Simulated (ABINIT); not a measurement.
Worked example: self-consistent single point of MgO (P1, 2 atoms in the cell) in ABINIT.

Method of the run: PBE, norm-conserving pseudopotentials (PseudoDojo nc-sr-05 PBE standard) (plane waves; ABINIT).

The change in words: lattice scaled by 0.98. Reference geometry:
```xyz
2
Lattice="0.0000 2.0970 2.0970 2.0970 0.0000 2.0970 2.0970 2.0970 0.0000" Properties=species:S:1:pos:R:3 pbc="T T T"
Mg    -0.0018     0.0182    -0.0120
O      2.0988     2.0788     2.1090
```

Reference input (self-consistent single point, DFT, PBE, plane waves, norm-conserving pseudopotentials (PseudoDojo nc-sr-05 PBE standard)): pseudos = [Mg.upf, O.upf]; ecut = 42 Ha; occopt = 1; ngkpt = 11 11 11; nshiftk = 1; shiftk = 0 0 0; potentials = PseudoDojo nc-sr-05 PBE standard; nband = 12; kptopt = 1; nstep = 50; tolvrs = 1e-12; diemac = 4. This run's input differs from it in these lines:

```diff
@@ -3,3 +3,3 @@
 pseudos "Mg.upf, O.upf"
-acell 2.9656058403 2.9656058403 2.9656058403 Angstrom
+acell 2.9062937235 2.9062937235 2.9062937235 Angstrom
 rprim
@@ -13,4 +13,4 @@
 xcart
-         2.0952469080    0.0181956690    2.0849820930
-         2.0987530920    2.0788043310    2.1090179070
+         2.0533419698    0.0178317556    2.0432824511
+         2.0567780302    2.0372282444    2.0668375489
       Angstrom
```

Output (repeated stretches shortened):

```
--- !BeginCycle
solver: {iscf: 7, nstep: 50, nline: 4, wfoptalg: 0, }
tolerances: {tolvrs: 1.00E-12, }
...

     iter   Etot(hartree)      deltaE(h)  residm     vres2
 ETOT  1  -75.933615601508    -7.593E+01 1.637E-01 5.473E+02
 ETOT  2  -75.917755314203     1.586E-02 5.892E-02 6.607E+02
 ETOT  3  -76.046672402788    -1.289E-01 8.900E-03 4.098E+00
 ETOT  4  -76.047449082691    -7.767E-04 5.012E-03 1.225E-02
 ETOT  5  -76.047449326808    -2.441E-07 4.316E-04 8.397E-04
   [... 2 lines left out ...]
 ETOT  8  -76.047449512930    -7.196E-11 2.087E-04 6.402E-08
 ETOT  9  -76.047449512941    -1.089E-11 3.533E-05 1.638E-10
 ETOT 10  -76.047449512941    -6.395E-13 1.469E-04 6.229E-12
 ETOT 11  -76.047449512941    -1.847E-13 6.641E-05 4.412E-14
 At SCF step   11       vres2   =  4.41E-14 < tolvrs=  1.00E-12 =>converged.

 Cartesian components of stress tensor (hartree/bohr^3)
  sigma(1 1)= -6.35234415E-04  sigma(3 2)= -3.06781180E-06
  sigma(2 2)= -6.56034945E-04  sigma(3 1)=  2.92301799E-07
  sigma(3 3)= -6.44181169E-04  sigma(2 1)= -4.45400860E-07

 ----iterations are completed or convergence reached----

 reduced coordinates (array xred) for    2 atoms
       0.001890999995      0.992377999963      0.006785999995
       0.498108999994      0.507622000003      0.493213999994
 cartesian forces (eV/Angstrom) at end:
    1      0.02606919735299    -0.27428673514679     0.17971738528314
    2     -0.02606919735299     0.27428673514679    -0.17971738528314
 frms,max,avg= 1.8992205E-01 2.7428674E-01   2.018E-04 -2.211E-03  1.370E-03 e/A
   [... lines left out ...]
 Fermi (or HOMO) energy (eV) =   5.40774   Average Vxc (eV)= -11.77892
   [... lines left out ...]
total_energy        : -7.60474495129415E+01
total_energy_eV     : -2.06935634027062E+03
band_energy         : -1.23490094508143E+01
...

-Cartesian components of stress tensor (GPa)         [Pressure=  1.8981E+01 GPa]
- sigma(1 1)= -1.86892386E+01  sigma(3 2)= -9.02581240E-02
- sigma(2 2)= -1.93012112E+01  sigma(3 1)=  8.59981439E-03
- sigma(3 3)= -1.89524611E+01  sigma(2 1)= -1.31041435E-02

 Calculation completed.
```

The run converged in 11 iterations. Against the reference run the free energy rises by 43.1 meV/atom, the pressure goes from 6.91 to 18.98 GPa, the largest force goes from 0.259 to 0.329 eV/Å and the gap on the mesh goes from 4.894 to 5.520 eV.

The starting cell comes from a database of computed structures (which also holds hypothetical and non-ambient phases and stackings), without a prior relaxation at this level. Its atoms were displaced at random from the sites of space group no. 225. For this run, on top of that: lattice scaled by 0.98. With a pressure of about 19 GPa the cell is away from its equilibrium volume at this level.

Cost on one core of a shared machine: roughly 9 min.
